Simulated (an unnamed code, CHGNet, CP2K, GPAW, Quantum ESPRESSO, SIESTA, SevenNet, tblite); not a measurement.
**RbB6H6 (Fm-3) (104 atoms) in other programs, against a plane-wave reference**

Aim: run RbB6H6 (Fm-3) (104 atoms) in several programs and set results side by side. A plane-wave run serves as the reference.

Calculated with the unnamed code; Kohn-Sham DFT, PBE, PAW, plane waves.

## Step 1: The starting structure

The cell holds 104 atoms: 8 Rb, 48 B and 48 H. Cell: a = 10.850 Å, b = 10.850 Å, c = 10.850 Å, α = 90.0°, β = 90.0°, γ = 90.0°. It derives from RbB6H6 (Fm-3), repeated 1×1×1. RbB6H6, space group Fm-3, structure from the Crystallography Open Database, 1 x 1 x 1 conventional cells; every coordinate displaced by a Gaussian of 0.02 Å; bonds to H set to neutron lengths (C-H 1.089, N-H 1.015, O-H 0.983, B-H 1.19 Å) where the listed ones are shorter. Then every atom was moved at random, 0.05 Å r.m.s. a Cartesian component (hydrogen 0.6 of that).

## Step 2: Reference: unnamed code, plane waves

The PAW files are the set soft_2.

input.yaml reads:

```yaml
crystal:
  lattice:
    - [10.85, 0.0, 0.0]
    - [0.0, 10.85, 0.0]
    - [0.0, 0.0, 10.85]
  atoms:
    - { symbol: Rb, position: [0.25146, 0.24208, 0.75957] }
    - { symbol: Rb, position: [0.74954, 0.74541, 0.74727] }
    - { symbol: Rb, position: [0.75624, 0.25298, 0.25357] }
    - { symbol: Rb, position: [0.24394, 0.75644, 0.25333] }
    [... 94 atom lines left out ...]
    - { symbol: H, position: [0.76258, 0.50145, 0.40015] }
    - { symbol: H, position: [0.75625, 0.50231, 0.60803] }
    - { symbol: H, position: [0.8985, 0.24094, 0.00127] }
    - { symbol: H, position: [0.10776, 0.24351, 0.0009] }
    - { symbol: H, position: [0.89537, 0.75912, 0.99852] }
    - { symbol: H, position: [0.10335, 0.75789, 0.99659] }
kpoints:
  mp_grid: { grid: [1, 1, 1] }
hamiltonian:
  xc: pbe
scf:
  occupations: { method: fermi_dirac, width: 0.05 }
output:
  forces: true
  eigenvalues: true
  populations: true
  stress: true
```

The run is started by

```bash
$ dft run input.yaml --threads 4 --pin off --max-ram 8192MiB --backend cpu --events-out ev --progress --plain --runs-dir out
```

Numbers of over 12 decimals in the logs are rounded to 6 here.

What it wrote:

```text
[...]
Pseudopotentials: kind: paw
Pseudopotential: Rb, paw, valence charge 9, recommended cutoff 420 eV (normal), Rb.paw
Pseudopotential: B, paw, valence charge 3, recommended cutoff 420 eV (normal), B.paw
Pseudopotential: H, paw, valence charge 1, recommended cutoff 420 eV (normal), H.paw
[...]
Crystal: 104 atoms, lattice volume = 1277.289 Å³
Basis set: ecut = 420 eV, 24885 PW (Γ), exchange–correlation on 150×150×150 points (8 copies of the dense FFT grid, shifted against one another)
Bands: 236, of which v1, the nominal top of the filled ones, is band 132 counted from 1 (131 counted from 0)
Symmetry: 1 space group operations
Space group: P1 (ITA 1), of the structure as read, at distance tolerance 1.1e-4 Å
k-points: 1
[...]
Initial density: superposition of atomic densities (neutral atoms: chi_scale 0, normalization atom), corrected by the library's trained network
Initial wavefunctions: pseudopotential atomic-orbital guess
[...]
SCF iter   1: F=—  HF=-34406.550771 eV  |F-HF|=—  |Δ(HF+E_count)|=         —  Δρ=4.79e-3  dr2=7.49e-1  ethr=1.77e-3  ⟨swp⟩=6.0  Hψ=1137  notcnv=0  defer=83
preconditioner: auto → Resta (q_TF=auto, 2.098 Å⁻¹)  ε∞=2.6  [insulator: Δε(μ)=3.966 eV  Ē_g=12.979 eV  σ=0.050 eV  W_gap=1.00  n_scr=202 (ndim 8)  ℏωp=16.4 eV  f_vac=0.153  D(μ)=0.00/eV (n_scr^D=0)  ε∞_Penn≈2.6]
[...]
SCF iter   7: F=—  HF=-34406.383194 eV  |F-HF|=—  |Δ(HF+E_count)|=   1.48e-7  Δρ=4.56e-6  dr2=3.20e-7  ethr=1.82e-9  ⟨swp⟩=2.0  Hψ=308  notcnv=0  defer=99
SCF iter   8: F=-34406.383194 eV  HF=-34406.383194 eV  |F-HF|=3.25e-8  |Δ(HF+E_count)|=   2.99e-7  Δρ=1.51e-6  dr2=6.48e-8  ethr=3.79e-11  ⟨swp⟩=19.0  Hψ=2034  notcnv=0
SCF 1 converged in 8 iterations: F = -34406.383194 eV  dr2 = 6.48e-8
[...]
SCF converged after 8 iterations
Free energy (F): -34406.383194 eV
Harris-Foulkes:  -34406.383194 eV  (|F-HF|=3.25e-8)
Internal energy: -34406.383194 eV  (E = F + TS)
E sigma→0 (E₀):  -34406.383194 eV
Fermi energy:    2.345234 eV
--- Per-component energies (eV) ---
[...]
Σ components = -34406.383194   (vs F -34406.383194, Δ=0.00e0)
--- Forces (eV/Å), atoms counted from 1 ---
  atom   1  Rb    -0.00426464     0.16377035    -0.04735507
  atom   2  Rb     0.00464698     0.10185145    -0.02201660
  atom   3  Rb    -0.05509402     0.02017281    -0.01289920
  atom   4  Rb     0.07828052    -0.05290784    -0.00215222
[...]
atom 104  H      1.09172837     0.08347166     0.13871519
  max |Σ_I F_I| component: 8.18e-5 eV/Å
--- Stress (GPa, compression-positive) ---
        4.584840      -0.286211       0.430080
       -0.286210       2.284422       0.362002
        0.430080       0.362002       4.401284
  P = ⅓ Tr σ = 3.7568 GPa (37.568 kbar)
--- Band table (eV) ---
  k-point 0: bands = ["-24.7169", "-24.6812", "-24.6626", "-24.6418", [... 220 levels ...], "10.3889", "10.4389", "10.4929", "10.5271", "10.5551", "10.5807", "10.6205", "10.6750", "10.6901", "10.7224", "10.7790", "10.8169"]
--- Löwdin populations: 104 sites ---
  site symbol       q [e]
     0     Rb      8.0634
     1     Rb      8.0523
     2     Rb      8.0616
[...]
103      H      0.9468
  spilling = 0.008567 (of n_electrons = 264.000000)
```

Elapsed: 14 s, on 4 threads of Arm Neoverse V1, shared host; peak memory 1.1 GiB; 52 s of CPU time.

Numbers from this run:

* free energy: -34406.3832 eV
* free energy per atom: -330.8306 eV/atom
* SCF cycles: 8
* pressure: 3.757 GPa
* r.m.s. force component: 1.641 eV/Å
* longest force: 8.599 eV/Å
* Fermi energy: 2.345 eV
* gap (highest filled to lowest empty level): 4.057 eV
* spilling of the projection: 0.008567

Length of the force by element:

```csv
element,coordination,atoms,mean length of the force (eV/Å),spread,least,most
B,all,48,3.33,2.03,0.629,8.60
H,all,48,1.46,0.416,0.782,3.08
Rb,all,8,0.116,0.0407,0.0601,0.192
```

Löwdin charges by element (they lack the spilled electrons, 0.022 e an atom on average):

```csv
element,coordination,atoms,mean charge (e),spread,least,most
B,all,48,-0.151,0.019,-0.201,-0.103
H,all,48,0.0417,0.0166,-0.0015,0.0759
Rb,all,8,0.940,0.0036,0.936,0.948
```

The levels nearest the highest filled one (over half full), pooled over k-points and spins:

```csv
level less the highest filled one (eV),occupation
-0.384,2
-0.357,2
-0.276,2
-0.209,2
-0.186,2
0,2
4.06,0
4.39,0
4.49,0
4.69,0
4.89,0
5.72,0
```

The run ends at a pressure of 3.76 GPa, with forces up to 8.6 eV/Å.

## Step 3: The ladder

The programs:
- CHGNet: machine-learned potential, published weights.
- CP2K 2026.2: Gaussian basis with GTH pseudopotentials and a plane-wave density; labels give functional, basis (MOLOPT sets; SR short-range, UZH the newer set with its own potentials), grid cutoff/relative cutoff and solver (OT: orbital transformation; TRS4, TC2, SIGN: linear-scaling purification with its sparsity filter), or its built-in tight binding.
- GPAW 26.7.0: PAW with atomic orbitals (LCAO), plane waves or a real-space grid of spacing h.
- Quantum ESPRESSO 7.5: plane waves; labels (QE) give functional, pseudopotential set and cutoffs of waves/density.
- SIESTA 5.4.2: numerical atomic orbitals, whose automatically made sets are far from complete, with PseudoDojo norm-conserving potentials that we converted to its format (checked against plane waves on the same files for H, C, O, Si, Ge and Ca alone); labels give functional, basis size, energy shift and mesh cutoff.
- SevenNet: machine-learned potential, published weights.
- tblite 0.8.0: extended tight binding, driven from Python.

All use the same cell and atoms; the electronic-structure runs use the same k-mesh, and an electronic temperature of 580 K (0.05 eV) where levels are smeared.

Differences are against the plane-wave reference, forces as r.m.s. over components; share is that over the reference's r.m.s. force, slope the least-squares factor from reference forces to these. Total energies of different programs have different zeros and aren't compared.

```csv
run,"Δ force, r.m.s. (meV/Å)",share (%),slope,Δ pressure (GPa),Δ gap (eV),cores,CPU time,memory (GiB)
reference,-,-,-,-,-,4,52 s,1.1
CHGNet 0.3.0 potential,425,25.9,0.786,-0.0544,-,1,-,-
CHGNet r2SCAN potential,733,44.7,0.638,-2.33,-,1,-,-
"CP2K PBE, DZVP-MOLOPT-SR, 210/50 Ry, diagonalisation (coarse)",34.5,2.10,1.001,-0.185,0.0321,2,-,-
"CP2K PBE, DZVP-MOLOPT-SR, 600/50 Ry, diagonalisation",24.0,1.46,1.002,-0.187,0.0341,4,-,-
"CP2K PBE, DZVP-MOLOPT-SR, 600/70 Ry, diagonalisation",24.0,1.46,1.002,-0.187,0.0341,4,-,-
"CP2K RPBE, PBE potentials, DZVP-MOLOPT-SR, 600/50 Ry, diagonalisation",64.4,3.93,1.003,0.420,0.0673,4,-,-
"GPAW PBE, LCAO dzp, h 0.2 Å",239,14.6,1.089,-,0.0638,2,-,-
"GPAW PBE, LCAO szp(dzp), h 0.2 Å (coarse)",505,30.8,1.132,-,0.398,1,-,-
"QE PBE, sssp-1.3.0-efficiency, 45/360 Ry",13.0,0.790,0.995,-0.246,0.0026,2,-,-
"QE PBE, sssp-1.3.0-efficiency, 45/360 Ry, cg",13.0,0.791,0.995,-0.245,0.0026,4,-,-
"SIESTA PBE, DZP, shift 0.01 Ry, mesh 300 Ry",312,19.0,1.125,3.46,0.186,2,-,-
"SIESTA PBEsol, DZP, shift 0.01 Ry, mesh 300 Ry",352,21.4,1.120,3.08,0.168,2,-,-
SevenNet l3i5 potential,155,9.44,0.972,-0.329,-,1,-,-
tblite GFN1-xTB,554,33.7,1.077,3.40,-,1,-,-
```

Rows marked coarse were listed beforehand as settings not expected to be converged; some can still land near the reference.

CPU time is summed over cores on a shared host, where runs went side by side, so it is rough.

Mean charges by element (e), by run and scheme:

```csv
run,scheme,Rb,B,H
reference,Löwdin,+0.94,-0.15,+0.04
"CP2K PBE, DZVP-MOLOPT-SR, 600/50 Ry, diagonalisation",Mulliken,+0.68,-0.19,+0.08
"CP2K PBE, DZVP-MOLOPT-SR, 600/50 Ry, diagonalisation",Hirshfeld,+0.50,-0.05,-0.03
"CP2K PBE, DZVP-MOLOPT-SR, 600/70 Ry, diagonalisation",Mulliken,+0.68,-0.19,+0.08
"CP2K PBE, DZVP-MOLOPT-SR, 600/70 Ry, diagonalisation",Hirshfeld,+0.50,-0.05,-0.03
"CP2K RPBE, PBE potentials, DZVP-MOLOPT-SR, 600/50 Ry, diagonalisation",Mulliken,+0.75,-0.19,+0.06
"CP2K RPBE, PBE potentials, DZVP-MOLOPT-SR, 600/50 Ry, diagonalisation",Hirshfeld,+0.51,-0.05,-0.04
"SIESTA PBE, DZP, shift 0.01 Ry, mesh 300 Ry",Hirshfeld,+0.45,-0.02,-0.05
"SIESTA PBEsol, DZP, shift 0.01 Ry, mesh 300 Ry",Hirshfeld,+0.45,-0.03,-0.05
tblite GFN1-xTB,Mulliken,+0.55,+0.02,-0.12
```

The reference's Löwdin charges lack the electrons that the projection spills, 0.022 e an atom on average.

Within one program, basis, potentials and functional, energies share a zero. Each run against its twin at the usual cutoff or grid and solver:

```csv
run,twin,Δ energy (meV/atom),"Δ force, r.m.s. (meV/Å)"
"CP2K PBE, DZVP-MOLOPT-SR, 210/50 Ry, diagonalisation","DZVP-MOLOPT-SR, 600/50 Ry, diagonalisation",-0.0606,29.1
"CP2K PBE, DZVP-MOLOPT-SR, 600/70 Ry, diagonalisation","DZVP-MOLOPT-SR, 600/50 Ry, diagonalisation",2.0e-4,0.079
"QE PBE, sssp-1.3.0-efficiency, 45/360 Ry, cg","sssp-1.3.0-efficiency, 45/360 Ry",0,0.111
```

A second geometry, displaced anew (every atom was moved at random, 0.08 Å r.m.s. a Cartesian component (hydrogen 0.6 of that)), gives an energy difference that all programs can be tested on. The reference puts it at 97.16 meV/atom.

```csv
run,energy less the first geometry's (meV/atom),error (meV/atom),force share at the second geometry (%)
CHGNet r2SCAN potential,57.57,-39.6,40.6
"GPAW PBE, LCAO dzp, h 0.2 Å",102.7,5.54,12.6
"SIESTA PBE, DZP, shift 0.01 Ry, mesh 300 Ry",104.8,7.60,16.6
"QE PBE, sssp-1.3.0-efficiency, 45/360 Ry",96.87,-0.291,0.665
"CP2K PBE, DZVP-MOLOPT-SR, 600/50 Ry, diagonalisation",97.78,0.616,1.21
tblite GFN1-xTB,89.40,-7.76,28.1
SevenNet l3i5 potential,99.88,2.72,9.54
CHGNet 0.3.0 potential,72.04,-25.1,22.6
"CP2K RPBE, PBE potentials, DZVP-MOLOPT-SR, 600/50 Ry, diagonalisation",98.36,1.20,2.91
"QE PBE, sssp-1.3.0-efficiency, 45/360 Ry, cg",96.87,-0.291,0.667
"GPAW PBE, LCAO szp(dzp), h 0.2 Å",100.4,3.27,23.9
"CP2K PBE, DZVP-MOLOPT-SR, 600/70 Ry, diagonalisation",97.78,0.617,1.21
"CP2K PBE, DZVP-MOLOPT-SR, 210/50 Ry, diagonalisation",97.64,0.484,1.68
"SIESTA PBEsol, DZP, shift 0.01 Ry, mesh 300 Ry",104.5,7.32,18.2
```

## Step 4: Outcome

```
reference r.m.s. force component                       : 1.64 eV/Å
nearest in forces                                      : a tie at 0.79 % of 2 runs: QE PBE, sssp-1.3.0-efficiency, 45/360 Ry; QE PBE, sssp-1.3.0-efficiency, 45/360 Ry, cg
farthest in forces                                     : CHGNet r2SCAN potential, 45 %
```

In words: PBE on plane waves or a grid with other potentials, cutoffs or grids, coarse settings apart, differs from the reference by 0.79 % in each run of the r.m.s. force; this holds the reference's own error, so differences of a few per cent don't tell which side is nearer the exact PBE result (QE's 45 Ry are 612 eV, against the reference's 420 eV). The PBE runs in local orbitals, coarse settings apart, differ by 1.5 % (CP2K PBE, DZVP-MOLOPT-SR, 600/50 Ry, diagonalisation) to 19 % (SIESTA PBE, DZP, shift 0.01 Ry, mesh 300 Ry); basis, grid and potentials can all enter. Tight binding differs by 34 % (tblite GFN1-xTB); it is another model, with fitted parameters of its own, and the xTB methods hold dispersion. Machine-learned potentials differ by 9.4 % (SevenNet l3i5 potential) to 45 % (CHGNet r2SCAN potential); they were trained on other programs' data, some at another functional. Among those trained on PBE data the slope goes as low as 0.79, which softening far from their training structures can give, though the reference's k-sampling is untested too. Rows with another functional or a dispersion term differ by 3.9 % (CP2K RPBE, PBE potentials, DZVP-MOLOPT-SR, 600/50 Ry, diagonalisation) to 21 % (SIESTA PBEsol, DZP, shift 0.01 Ry, mesh 300 Ry), which mixes the change of model with differences of basis and potentials, some of them made for another functional. Runs with settings chosen to be coarse differ by 2.1 % (CP2K PBE, DZVP-MOLOPT-SR, 210/50 Ry, diagonalisation) to 31 % (GPAW PBE, LCAO szp(dzp), h 0.2 Å), their programs' other errors included. tblite GFN1-xTB: its pressure misses by +3.4 GPa. GPAW PBE, LCAO szp(dzp), h 0.2 Å stiffens the forces by a factor of 1.13 while following their directions (correlation 0.971); the slopes of the 2 GPAW runs lie between 1.09 and 1.13. At the same functional, gaps differ from the reference's 4.06 eV by between +0.00 and +0.40 eV. These are spacings on the run's k-points, which needn't hold the band edges. In pressure, SIESTA PBE, DZP, shift 0.01 Ry, mesh 300 Ry misses by +3.5 GPa, at the same functional. Charges hang on model, scheme and program or settings: among these rows the mean for Rb runs from +0.45 to +0.94 e. The energy difference between the two geometries, 97.2 meV/atom in the reference, is met best by QE PBE, sssp-1.3.0-efficiency, 45/360 Ry (-0.291) and QE PBE, sssp-1.3.0-efficiency, 45/360 Ry, cg (-0.291) and worst by CHGNet r2SCAN potential (-39.6). In the reference: filled and empty levels are parted by 4.06 eV at Γ alone; the mesh holds the band edges only if they fold onto it, so the gap at this level can be narrower or closed, while semilocal functionals tend to narrow gaps against experiment. In the reference: mean Löwdin charges: B -0.15, H +0.04, Rb +0.94 e (they miss 0.86 % of the electrons, so they add up to more than the cell's charge). Periodic xTB results under one method name differ between programs and library versions. Machine-learned potentials mimic data converged in k, so the reference's own k-point error enters their differences. The published positions, changed by the recipe (random displacements or longer bonds to H), lie far from the minimum at this level of theory. The reference's pressure of 3.8 GPa belongs to a cell and atoms that aren't relaxed at this level. The electronic-structure runs sample only Γ, in a cell whose shortest periodic width is 11 Å.

[Also dropped from logs without a mark: logging warnings of Python, and SIESTA's first energy breakdown and zero terms.]

[Logs are printed without paths, hosts, clocks, repeated set-up lines and the standing remarks that a program may print on its own settings, such as how far it seeks lower states.]

[Hosts, paths, dates, database ids (printed as entryN), source tags and the programs' standing remarks are cut or masked in the printed files.]
